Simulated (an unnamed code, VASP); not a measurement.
# GeSbH (H-GeGe-H chair under antimonene, AC): VASP beside the unnamed code

Aim: how closely do two programs agree when they are given the same cell, functional and k mesh? Of the first pair: The structure shown is the start of the unnamed-code relaxation below; VASP solves that cell, so the two are compared at the walk's first step.

Method: plane waves, with VASP 6.6.1 beside it; PBE with D3(BJ), in the unnamed code.

## Step 1: Set-up

The cell holds 6 atoms: 2 H, 2 Ge and 2 Sb. Its edges and angles: a = 4.040 Å, b = 4.040 Å, c = 47.220 Å, α = 90.0°, β = 90.0°, γ = 120.0°. Vacuum lies along c.

## Step 2: unnamed code: relaxation, PBE with D3(BJ)

The unnamed code runs on its default PAW (the set named soft_2) files.

The two programs are compared at the cell with which this relaxation starts, whose forces are those of its first step.

Contents of input.yaml:

```yaml
crystal:
  lattice:
    - [4.04, 0.0, 0.0]
    - [-2.02, 3.4987426313, 0.0]
    - [0.0, 0.0, 47.2200000017]
  atoms:
    - { symbol: H, position: [0.6666666667, 0.3333333333, 0.4140194833] }
    - { symbol: Ge, position: [0.6666666667, 0.3333333333, 0.4459974587] }
    - { symbol: Ge, position: [0.3333333333, 0.6666666667, 0.4629394324] }
    - { symbol: H, position: [0.3333333333, 0.6666666667, 0.4949174079] }
    - { symbol: Sb, position: [0.3333333333, 0.6666666667, 0.5510376959] }
    - { symbol: Sb, position: [0.0, 0.0, 0.5859805167] }
  periodic: [true, true, false]
kpoints:
  mp_grid: { grid: [12, 12, 1] }
hamiltonian:
  xc: pbe
  dispersion: d3bj
scf:
  occupations: { method: fermi_dirac, width: 0.05 }
  convergence: { dr2_threshold: 1.0e-09 }
relax:
  f_tol: 0.004
  max_steps: 90
  cell: {}
output:
  write_potential: true
  write_density: true
  volumetric_format: npy
```

Started as:

```sh
$ dft run input.yaml --threads 2 --pin off --max-ram 3072MiB --backend cpu --events-out ev --progress --plain --runs-dir out
```

Numbers of over 12 decimals in the logs are rounded to 6 here.

Output:

```text
Warning: relax.cell: scf.convergence.dr2_threshold = 1e-9 eV is looser than the 1.82740523129e-10 eV advised for a relaxation that steers and ends on the stress (1e-10 eV for each atom of the cell: 6, times the square of relax.cell.stress_2d_tol = 0.05 N/m over 18.1 Å (the atoms' height at the walk's start and 5 Å past either face), 2.759e-2 GPa, over a crystal's default 0.05). What an SCF threshold leaves in a stress goes as its square root, and in the free energy as the threshold itself, and one threshold admits the most on a small cell: [figures from the program's tests cut] Set scf.convergence.dr2_threshold to 1.82740523129e-10 eV or tighter. [rest of the remark cut]
Engine: dft, x86_64-unknown-linux-gnu
Pseudopotentials: kind: paw
Pseudopotential: H, paw, valence charge 1, recommended cutoff 420 eV (normal), H.paw
Pseudopotential: Ge, paw, valence charge 14, recommended cutoff 420 eV (normal), Ge.paw
Pseudopotential: Sb, paw, valence charge 15, recommended cutoff 420 eV (normal), Sb.paw
Functional definition: PBE
  parameter kappa = 0.804
  parameter beta = 0.066725
  exchange = pbe_x(kappa = kappa, mu = beta*pi^2/3)
  correlation = pbe_c(beta = beta)
Crystal: 6 atoms, lattice volume = 667.451 Å³
Basis set: ecut = 420 eV, 13081 PW (Γ), exchange–correlation on 60×60×640 points (8 copies of the dense FFT grid, shifted against one another)
Bands: 36, of which v1, the nominal top of the filled ones, is band 30 counted from 1 (29 counted from 0)
Symmetry: 6 space group operations
Space group: P3m1 (ITA 156), of the structure as read, at distance tolerance 8.7e-5 Å
k-points: 19 of 144 (time reversal used)
Non-local potential: H, projectors of the file, l = 0: 2, l = 1: 1
Non-local potential: Ge, projectors of the file, l = 0: 2, l = 1: 2, l = 2: 3, l = 3: 1
Non-local potential: Sb, projectors of the file, l = 0: 2, l = 1: 2, l = 2: 2, l = 3: 2
PAW form: soft (Blöchl's): semilocal exchange-correlation on the pseudo side does not see the compensation charge
PAW one-centre angular grid: H, 110 points (default); XC on 64 Gauss nodes
PAW one-centre angular grid: Ge, 590 points (default); XC on 64 Gauss nodes
PAW one-centre angular grid: Sb, 590 points (default); XC on 64 Gauss nodes
Initial density: superposition of atomic densities (neutral atoms: chi_scale 0, normalization atom), corrected by the library's trained network
Initial wavefunctions: pseudopotential atomic-orbital guess
Functional: x = pbe(κ = 0.804, μ = 0.219515), c = pbe(β = 0.066725)
SCF iter   1: F=—  HF=-21590.984378 eV  |F-HF|=—  |Δ(HF+E_count)|=         —  Δρ=8.06e-4  dr2=1.96e-2  ethr=1.77e-3  ⟨swp⟩=13.6  Hψ=4072  notcnv=0  defer=1
preconditioner: auto → Resta (q_TF=auto, 1.826 Å⁻¹)  ε∞=1.6  [insulator: Δε(μ)=1.100 eV  Ē_g=8.125 eV  σ=0.050 eV  W_gap=1.00  n_scr=56 (ndim 8)  ℏωp=6.4 eV  f_vac=0.767  D(μ)=0.00/eV (n_scr^D=0)  ε∞_Penn≈1.6  vacuum switching on, ρ_ref=4.8e-3 e/Å³]
SCF iter   2: F=—  HF=-21590.985652 eV  |F-HF|=—  |Δ(HF+E_count)|=   1.27e-3  Δρ=8.95e-4  dr2=6.66e-2  ethr=3.26e-5  ⟨swp⟩=3.9  Hψ=1758  notcnv=0  defer=16
SCF iter   3: F=—  HF=-21590.979520 eV  |F-HF|=—  |Δ(HF+E_count)|=   6.13e-3  Δρ=3.43e-4  dr2=3.07e-3  ethr=3.26e-5  ⟨swp⟩=2.8  Hψ=894  notcnv=0  defer=16
SCF iter   4: F=—  HF=-21590.980325 eV  |F-HF|=—  |Δ(HF+E_count)|=   8.05e-4  Δρ=1.54e-4  dr2=6.24e-4  ethr=5.12e-6  ⟨swp⟩=4.1  Hψ=1497  notcnv=0  defer=16
SCF iter   5: F=—  HF=-21590.980397 eV  |F-HF|=—  |Δ(HF+E_count)|=   7.23e-5  Δρ=7.35e-5  dr2=4.52e-5  ethr=1.04e-6  ⟨swp⟩=2.5  Hψ=874  notcnv=0  defer=16
SCF iter   6: F=—  HF=-21590.980445 eV  |F-HF|=—  |Δ(HF+E_count)|=   4.77e-5  Δρ=3.03e-5  dr2=1.09e-5  ethr=7.53e-8  ⟨swp⟩=2.9  Hψ=1345  notcnv=0  defer=16
SCF iter   7: F=—  HF=-21590.980465 eV  |F-HF|=—  |Δ(HF+E_count)|=   2.04e-5  Δρ=8.20e-6  dr2=5.37e-7  ethr=1.82e-8  ⟨swp⟩=2.9  Hψ=1358  notcnv=0  defer=16
SCF iter   8: F=—  HF=-21590.980503 eV  |F-HF|=—  |Δ(HF+E_count)|=   3.79e-5  Δρ=3.30e-6  dr2=6.27e-8  ethr=8.96e-10  ⟨swp⟩=3.0  Hψ=1173  notcnv=0  defer=16
SCF iter   9: F=—  HF=-21590.980504 eV  |F-HF|=—  |Δ(HF+E_count)|=   6.84e-7  Δρ=6.61e-7  dr2=3.09e-9  ethr=1.05e-10  ⟨swp⟩=2.7  Hψ=1313  notcnv=0  defer=16
SCF iter  10: F=-21590.980504 eV  HF=-21590.980504 eV  |F-HF|=7.47e-9  |Δ(HF+E_count)|=   1.55e-8  Δρ=1.70e-7  dr2=2.87e-10  ethr=1.67e-12  ⟨swp⟩=11.8  Hψ=5045  notcnv=0
SCF 1 converged in 10 iterations: F = -21590.980504 eV  dr2 = 2.87e-10
[...]
SCF iter   8: F=-21591.054984 eV  HF=-21591.054984 eV  |F-HF|=1.01e-9  |Δ(HF+E_count)|=   9.87e-9  Δρ=1.42e-7  dr2=3.17e-10  ethr=1.67e-12  ⟨swp⟩=10.9  Hψ=4743  notcnv=0
SCF 6 converged in 8 iterations: F = -21591.054984 eV  dr2 = 3.17e-10
relax step   6: F+E_penalty+E_count = -21591.05498362 eV  Δ(F+E_penalty+E_count) = -1.692e-5 eV  max|allowed force component| = 7.670e-4 eV/Å  Δτ_max = 0.0087 Å  P = -0.002 N/m  Ω = 670.956 Å³  energy of the carried Pulay correction = -2.453e-4 eV  fix = [c, alpha, beta]  reactions: c -0.000 N/m  (8 SCF iters, accepted)
Initial wavefunctions: pseudopotential atomic-orbital guess (no wavefunctions were taken with the density)
iter 1 solved again at ethr=6.92e-7 eV; its pass at ethr=3.10e-3 eV (dr2=4.15e-4 eV) is discarded
SCF iter   1: F=—  HF=-21591.048069 eV  |F-HF|=—  |Δ(HF+E_count)|=         —  Δρ=9.60e-5  dr2=1.58e-6  ethr=6.92e-7  ⟨swp⟩=5.0  Hψ=6387  notcnv=0
preconditioner: auto → Resta (q_TF=auto, 1.824 Å⁻¹)  ε∞=1.6  [insulator: Δε(μ)=0.888 eV  Ē_g=8.058 eV  σ=0.050 eV  W_gap=1.00  n_scr=56 (ndim 8)  ℏωp=6.4 eV  f_vac=0.761  D(μ)=0.00/eV (n_scr^D=0)  ε∞_Penn≈1.6  vacuum switching on, ρ_ref=4.7e-3 e/Å³]
SCF iter   2: F=—  HF=-21591.052614 eV  |F-HF|=—  |Δ(HF+E_count)|=   4.54e-3  Δρ=4.81e-5  dr2=1.07e-6  ethr=2.64e-9  ⟨swp⟩=3.9  Hψ=1536  notcnv=0
SCF iter   3: F=—  HF=-21591.054399 eV  |F-HF|=—  |Δ(HF+E_count)|=   1.78e-3  Δρ=2.24e-5  dr2=3.09e-6  ethr=1.78e-9  ⟨swp⟩=3.7  Hψ=1163  notcnv=0  recentre
SCF iter   4: F=—  HF=-21591.055091 eV  |F-HF|=—  |Δ(HF+E_count)|=   6.93e-4  Δρ=6.22e-6  dr2=6.73e-8  ethr=1.78e-9  ⟨swp⟩=2.8  Hψ=849  notcnv=0
SCF iter   5: F=—  HF=-21591.055211 eV  |F-HF|=—  |Δ(HF+E_count)|=   1.20e-4  Δρ=1.46e-6  dr2=1.09e-8  ethr=1.12e-10  ⟨swp⟩=3.0  Hψ=957  notcnv=0
SCF iter   6: F=-21591.055228 eV  HF=-21591.055227 eV  |F-HF|=1.06e-6  |Δ(HF+E_count)|=   1.57e-5  Δρ=3.38e-7  dr2=9.34e-10  ethr=1.67e-12  ⟨swp⟩=16.2  Hψ=6251  notcnv=0
SCF 7 converged in 6 iterations: F = -21591.055228 eV  dr2 = 9.34e-10
relax step   7: F+E_penalty+E_count = -21591.05522789 eV  Δ(F+E_penalty+E_count) = -2.443e-4 eV  max|allowed force component| = 7.127e-4 eV/Å  Δτ_max = 0.0000 Å  P = -0.002 N/m  Ω = 670.956 Å³  fix = [c, alpha, beta]  reactions: c -0.000 N/m  stress off target by 2.36e-3 N/m on what of the cell is left free  SCF on the basis re-selected at this cell (its energy is not comparable with the rows above)  (6 SCF iters)
basis re-selected at this cell: Δ(F+E_penalty+E_count) = -2.443e-4 eV, ΔP = -0.001 N/m vs the last step (what re-selecting the basis moved, of the pressure what is left beyond the Pulay correction that the steps carried, after the strain that the cell walked since its last selection, with what the two solves' SCF thresholds leave and, on support functions, any second-order correction that the steps lacked; it is no m [...]
WARN: The output density's exchange-correlation potential varies sharply where the density is thin. Do not read a vacuum level from v_tot or v_xc, or from such a field of the output density. On a cell that repeats whose density bears no net charge and no dipole along the vacuum's axis use v_es (v_loc + v_h of the components); under efield.dipole_correction with no amplitude use v_es + v_field, which holds any externa [...]
SCF converged after 6 iterations
Free energy (F): -21591.055228 eV
Harris-Foulkes:  -21591.055227 eV  (|F-HF|=1.06e-6)
Internal energy: -21591.055225 eV  (E = F + TS)
E sigma→0 (E₀):  -21591.055226 eV
Entropy (-TS):   -0.000003 eV (-0.001 meV/atom)
Fermi energy:    -4.222667 eV
--- Per-component energies (eV) ---
  E_band       = -1431.075761
  E_kinetic    = 661.689724
  E_local      = -201339.308509  (includes V_loc(G=0)·N_el)
  E_nonlocal   = 1565.962197
  E_hartree    = 99820.757189
  E_xc         = -444.080693
  E_vxc        = -342.174285  (∫ρ·V_xc dr)
  E_paw        = -13192.935693  (= ΣΔE_a)
  E_vpaw       = -1618.753580  (= ΣTr[D̂ρ^β])
  E_aug_tail   = -0.001956  (compensation charges beyond the density's cutoff)
  E_ewald      = 91337.807462
  E_disp       = -0.944946  (pairwise vdW)
  E_smearing   = -0.000003  (= −TS)
  E_closure    = 0.000000  (closes the sum)
  Σ components = -21591.055228   (vs F -21591.055228, Δ=0.00e0)
--- Forces (eV/Å), atoms counted from 1 ---
  atom   1  H     -0.00000000    -0.00000000     0.00012073
  atom   2  Ge     0.00000000     0.00000000    -0.00013591
  atom   3  Ge     0.00000000    -0.00000000    -0.00071428
  atom   4  H      0.00000000     0.00000000     0.00041773
  atom   5  Sb     0.00000000     0.00000000     0.00003577
  atom   6  Sb     0.00000000    -0.00000000     0.00026648
  max |Σ_I F_I| component: 9.48e-6 eV/Å
--- 2D stress c σ (N/m, compression-positive) ---
       -0.002365      -0.000000       0.000000
       -0.000000      -0.002365       0.000000
        0.000000       0.000000      -0.000000
  P = ½ c Tr σ = -0.0024 N/m
--- Band table (eV; the first three rows and the last of 19) ---
  k-point 0: bands = [... 26 lower, -4.8892, -4.8892, -4.6848, -4.6848, -3.7962, -2.9419, -1.9103, -1.9103, ... 2 higher]
  k-point 1: bands = [... 26 lower, -5.4566, -5.3716, -5.0459, -4.8668, -2.9984, -2.5091, -1.9670, -1.7425, ... 2 higher]
  k-point 2: bands = [... 26 lower, -6.5618, -5.4057, -5.3505, -5.2675, -2.9613, -2.4422, -1.4299, -1.3544, ... 2 higher]
  k-point 18: bands = [... 26 lower, -8.0884, -7.9286, -6.7042, -6.6052, -3.4606, -1.4275, -1.3758, -0.4263, ... 2 higher]
  the weakly bound empty levels are not read free of the cell's end (no_gap_told)
--- Relaxed structure (6 steps of the walk, 6 accepted, 1 SCFs on fresh bases) ---
  F+E_penalty+E_count = -21591.05522789 eV   max|allowed force component| = 7.127e-4 eV/Å   (the final SCF, on the basis selected at the relaxed cell)
  cell:  # Å, volume = 670.9564 Å³
    - [4.050595, 0.0, 0]
    - [-2.025298, 3.507918, 0]
    - [0, 0, 47.2200000017]
  atoms:
    - { symbol: H, position: [0.666667, 0.333333, 0.410973] }
    - { symbol: Ge, position: [0.666667, 0.333333, 0.443814] }
    - { symbol: Ge, position: [0.333333, 0.666667, 0.459443] }
    - { symbol: H, position: [0.333333, 0.666667, 0.492334] }
    - { symbol: Sb, position: [0.333333, 0.666667, 0.556615] }
    - { symbol: Sb, position: [-1.707217091906688e-17, -3.1060388992401546e-17, 0.591713] }
```

Elapsed: 3.5 min, on 2 threads of Intel Xeon at 2.70GHz, shared host; peak memory 1 GiB.

In the SCF lines HF is the Harris–Foulkes energy and dr2 the Hartree energy of the density residual, in eV; the loop may stop once dr2 is under the threshold and the program's other checks hold. Hψ counts applications of the Hamiltonian.

## Step 3: VASP: single point, PBE with D3(BJ), start cell, pair 1

The same cell, functional, mesh and smearing now go to VASP, with its own data sets.

Lines of VASP's logs that name or quote its potential files are left out.

Contents of INCAR:

```
SYSTEM = GeSbH
PREC = Accurate
ENCUT = 410
EDIFF = 1E-06
NELM = 120
ISMEAR = -1
SIGMA = 0.05
LREAL = .FALSE.
ALGO = Normal
GGA = PE
IVDW = 12
NBANDS = 26
LORBIT = 11
LWAVE = .FALSE.
LCHARG = .FALSE.
ISIF = 2
LDIPOL = .TRUE.
IDIPOL = 3
DIPOL = 0.5 0.5 0.492
LVHAR = .TRUE.
LASPH = .TRUE.
GGA_COMPAT = .FALSE.
EFERMI = MIDGAP
NELMDL = -8
KPAR = 2
```

Contents of POSCAR:

```
GeSbH
1.0
    4.0400000000      0.0000000000      0.0000000000
   -2.0200000000      3.4987430000      0.0000000000
    0.0000000000      0.0000000000     47.2200000000
H Ge Sb
2 2 2
Direct
    0.6666667143      0.3333334286      0.4140194833
    0.3333332857      0.6666665714      0.4949174079
    0.6666667143      0.3333334286      0.4459974587
    0.3333332857      0.6666665714      0.4629394324
    0.3333332857      0.6666665714      0.5510376959
    0.0000000000      0.0000000000      0.5859805167
```

Contents of KPOINTS:

```
Automatic mesh
0
Gamma
12 12 1
0 0 0
```

PAW data sets: H, Ge_d and Sb (PBE family, release 64).

Started as:

```sh
$ mpirun -np 2 vasp_std
```

Output:

```text
[banner, memory and clock lines left out]
running    2 mpi-ranks, on    1 nodes
 distrk:  each k-point on    1 cores,    2 groups
 distr:  one band on    1 cores,    1 groups

 POSCAR found type information on POSCAR H GeSb
 POSCAR found :  3 types and       6 ions
 LDA part: xc-table for (Slater+PW92), standard interpolation
 POSCAR, INCAR and KPOINTS ok, starting setup
 FFT: planning ... GRIDC
 FFT: planning ... GRID_SOFT
 FFT: planning ... GRID
 WAVECAR not read
 entering main loop
       N       E                     dE             d eps       ncg     rms          rms(c)
DAV:   1     0.231122484894E+03    0.23112E+03   -0.15629E+04  1172   0.112E+03
DAV:   2     0.193173830315E+01   -0.22919E+03   -0.22580E+03  1356   0.239E+02
DAV:   3    -0.231430184643E+02   -0.25075E+02   -0.25026E+02  1324   0.102E+02
DAV:   4    -0.240338769992E+02   -0.89086E+00   -0.89018E+00  1236   0.256E+01
DAV:   5    -0.240769585190E+02   -0.43082E-01   -0.43080E-01  1562   0.504E+00
DAV:   6    -0.240775746473E+02   -0.61613E-03   -0.61613E-03  1444   0.544E-01
DAV:   7    -0.240775993449E+02   -0.24698E-04   -0.24698E-04  1626   0.993E-02
DAV:   8    -0.240776004820E+02   -0.11371E-05   -0.11370E-05  1452   0.196E-02    0.620E+00
DAV:   9    -0.235928045197E+02    0.48480E+00   -0.28263E-01  1252   0.362E+00    0.361E+00
DAV:  10    -0.233724628833E+02    0.22034E+00   -0.68919E-01  1226   0.496E+00    0.582E-01
DAV:  11    -0.233735905253E+02   -0.11276E-02   -0.10830E-01  1186   0.287E+00    0.347E-01
DAV:  12    -0.233724926441E+02    0.10979E-02   -0.16590E-02  1268   0.138E+00    0.176E-01
DAV:  13    -0.233726339396E+02   -0.14130E-03   -0.37655E-03  1256   0.121E+00    0.914E-02
DAV:  14    -0.233723966602E+02    0.23728E-03   -0.13364E-03  1214   0.824E-01    0.390E-02
[...]
DAV:  21    -0.233726721235E+02   -0.72755E-04   -0.48407E-06  1024   0.286E-02    0.143E-03
DAV:  22    -0.233727084207E+02   -0.36297E-04   -0.89243E-07   942   0.186E-02    0.894E-04
DAV:  23    -0.233727358024E+02   -0.27382E-04   -0.78971E-07   854   0.108E-02    0.772E-04
DAV:  24    -0.233727555905E+02   -0.19788E-04   -0.97589E-07   898   0.130E-02    0.486E-04
DAV:  25    -0.233727579799E+02   -0.23893E-05   -0.66964E-08   850   0.620E-03    0.317E-04
DAV:  26    -0.233727616528E+02   -0.36730E-05   -0.12401E-07   780   0.246E-03    0.160E-04
DAV:  27    -0.233727629543E+02   -0.13014E-05   -0.38930E-08   786   0.266E-03    0.130E-04
DAV:  28    -0.233727637791E+02   -0.82480E-06   -0.96134E-09   742   0.320E-03
   1 F= -.24362632E+02 E0= -.24362631E+02  d E =-.202162E-05
```

Parts of OUTCAR (step 3):

```text
ion  position               nearest neighbor table
   1  0.667  0.333  0.414-   3 1.51
   2  0.333  0.667  0.495-   4 1.51
   3  0.667  0.333  0.446-   1 1.51   4 2.47   4 2.47   4 2.47
   4  0.333  0.667  0.463-   2 1.51   3 2.47   3 2.47   3 2.47
   5  0.333  0.667  0.551-   6 2.86   6 2.86   6 2.86
   6  0.000  0.000  0.586-   5 2.86   5 2.86   5 2.86

  LATTYP: Found a hexagonal cell.
 ALAT       =     4.0400000000
 C/A-ratio  =    11.6881188119

 Subroutine GETGRP returns: Found  6 space group operations
 (whereof  6 operations were pure point group operations)

The static configuration has the point symmetry C_3v.

 Found     19 irreducible k-points:

   k-points           NKPTS =     19   k-points in BZ     NKDIM =     19   number of bands    NBANDS=     26

   dimension x,y,z NGX =    28 NGY =   28 NGZ =  320
   dimension x,y,z NGXF=    56 NGYF=   56 NGZF=  640

   ENCUT  =  410.0 eV  30.13 Ry    5.49 a.u.   6.67  6.67 77.96*2*pi/ulx,y,z

   NELECT =      40.0000    total number of electrons

 k-points in reciprocal lattice and weights: Automatic mesh
   0.00000000  0.00000000  0.00000000       0.007
   0.08333333  0.00000000  0.00000000       0.042
   0.16666667  0.00000000  0.00000000       0.042
   0.25000000  0.00000000  0.00000000       0.042
   0.33333333  0.00000000  0.00000000       0.042
   0.41666667  0.00000000  0.00000000       0.042
   0.50000000  0.00000000  0.00000000       0.021
   0.08333333  0.08333333  0.00000000       0.042
   0.16666667  0.08333333  0.00000000       0.083
[...]
0.33333333  0.25000000  0.00000000       0.083
   0.33333333  0.33333333  0.00000000       0.014

 dipolmoment           0.000000      0.000000     -0.004686 electrons x Angstroem

 average (electrostatic) potential at core
       1 -39.7245       2 -39.8843       3 -81.5714       4 -81.5509       5 -95.4146
       6 -95.4140

 E-fermi :  -2.4510

 k-point     1 :       0.0000    0.0000    0.0000
  band No.  band energies     occupation
    ...
     16      -3.6491      2.00000
     17      -3.0453      1.99999
     18      -3.0453      1.99999
     19      -2.9487      1.99990
     20      -2.9487      1.99990
     21      -1.7909      0.00000
     22      -1.2264      0.00000
     23      -0.2346      0.00000
     24      -0.2346      0.00000
     25       0.8909      0.00000
    ...

 k-point     2 :       0.0833    0.0000    0.0000
  band No.  band energies     occupation
    ...
     16      -3.9114      2.00000
     17      -3.8111      2.00000
     18      -3.4991      2.00000
     19      -3.2290      2.00000
     20      -3.1084      2.00000
     21      -1.0328      0.00000
     22      -0.7956      0.00000
     23      -0.2701      0.00000
     24      -0.0626      0.00000
     25       0.8193      0.00000
    ...

 k-point     3 :       0.1667    0.0000    0.0000
  band No.  band energies     occupation
    ...
     16      -5.0432      2.00000
     17      -4.8897      2.00000
     18      -3.6344      2.00000
     19      -3.5149      2.00000
     20      -3.4724      2.00000
     21      -1.2913      0.00000
     22      -0.5137      0.00000
     23       0.2586      0.00000
     24       0.3760      0.00000
     25       1.0009      0.00000
    ...

 Edisp (eV)   -0.98987

  Total      -0.18067    -0.18067     2.58167     0.00000     0.00000     0.00000
  in kB      -0.43368    -0.43368     6.19715     0.00000     0.00000     0.00000
  external pressure =        1.78 kB  Pullay stress =        0.00 kB

  energy-cutoff  :      410.00
  volume of cell :      667.45
      direct lattice vectors                 reciprocal lattice vectors
     4.040000000  0.000000000  0.000000000     0.247524752  0.142908467  0.000000000
    -2.020000000  3.498743000  0.000000000     0.000000000  0.285816935  0.000000000
     0.000000000  0.000000000 47.220000000     0.000000000  0.000000000  0.021177467

 POSITION                                       TOTAL-FORCE (eV/Angst)
 -----------------------------------------------------------------------------------
      2.02000      1.16625     19.55000        -0.000000     -0.000000     -0.599877
      0.00000      2.33250     23.37000         0.000000     -0.000000      0.558191
      2.02000      1.16625     21.06000         0.000000      0.000000      0.941950
      0.00000      2.33250     21.86000        -0.000000     -0.000000     -1.126237
      0.00000      2.33250     26.02000         0.000000     -0.000000     -0.008369
      0.00000      0.00000     27.67000        -0.000000     -0.000000      0.234342
 -----------------------------------------------------------------------------------
    total drift:                                0.000000      0.000059     -0.004243

  FREE ENERGIE OF THE ION-ELECTRON SYSTEM (eV)
  ---------------------------------------------------
  free  energy   TOTEN  =       -24.3626322470 eV

  energy  without entropy=      -24.3626302254  energy(sigma->0) =      -24.36263124

 vacuum level on the upper side and lower side of the slab         1.672         1.731

 total charge
# of ion       s       p       d       tot
------------------------------------------
    1        0.553   0.014   0.000   0.567
    2        0.554   0.016   0.000   0.570
    3        1.102   1.342  10.035  12.479
    4        1.108   1.344  10.034  12.486
    5        1.216   1.177   0.030   2.423
    6        1.211   1.176   0.029   2.416
--------------------------------------------------
tot          5.743   5.069  20.128  30.940

[... 3 further parts left out ...]
```

(Part 1 of 2 ends here.)

[Lines on the potential files, build, host, timing and source positions are cut from VASP's logs without a mark.]

[Logs are printed without paths, hosts, clocks, repeated set-up lines and the standing remarks that a program may print on its own settings, such as how far it seeks lower states.]

[Hosts, paths, dates, database ids (printed as entryN), source tags and the programs' standing remarks are cut or masked in the printed files.]

[VASP runs that did not converge can be left out without a line of their own.]
